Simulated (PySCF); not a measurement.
Gas-phase reaction: 2 VF5 + O2 ⇌ 2 VOF3 + 2 F2

Computed with PySCF and rigid-rotor harmonic-oscillator thermochemistry at 1 bar. † marks an energy on the PBE0/def2-TZVP geometry and frequencies; other levels use their own. CCSD(T) freezes the core. 6-31G* has spherical d functions here. Open shells (unrestricted): O2 (multiplicity 3); the rest are closed-shell singlets. B3LYP is the form with VWN-RPA correlation. CCSD(T) isn't extrapolated to the basis-set limit; its ΔH°(298 K) is 379.9 kJ in def2-SVP and 434.9 kJ in def2-TZVPP. The harmonic model lacks anharmonicity and excited electronic states, which grow with temperature; levels with a mode under 35 cm⁻¹ are left out. Soft modes under 120 cm⁻¹ make the harmonic entropy rough for VF5. Warning, large T1 diagnostic: VF5, VOF3 (CCSD(T)/def2-SVP†).

ΔH° and ΔS° at 298 K: B3LYP/6-31G* 557 kJ, 156 J/K; B3LYP/def2-TZVP† 538 kJ, 156 J/K; BLYP/def2-TZVP† 539 kJ, 156 J/K; CCSD(T)/def2-SVP† 380 kJ, 156 J/K; HF/def2-TZVP† 603 kJ, 156 J/K.

Problem. With the heat capacities included, give log10 K (1 bar) at 600, 800, 1600, 1800, 2500 K from B3LYP/6-31G*, B3LYP/def2-TZVP†, BLYP/def2-TZVP†, CCSD(T)/def2-SVP†, HF/def2-TZVP†.

Solution. 
| T (K) | B3LYP/6-31G* | B3LYP/def2-TZVP† | BLYP/def2-TZVP† | CCSD(T)/def2-SVP† | HF/def2-TZVP† |
|---|---|---|---|---|---|
| 600 | -40.4 | -38.8 | -38.9 | -25.1 | -44.4 |
| 800 | -28.4 | -27.2 | -27.3 | -16.9 | -31.4 |
| 1600 | -10.5 | -10.0 | -10.0 | -4.8 | -12.1 |
| 1800 | -8.6 | -8.1 | -8.1 | -3.5 | -10.0 |
| 2500 | -4.2 | -3.9 | -3.9 | -0.6 | -5.3 |
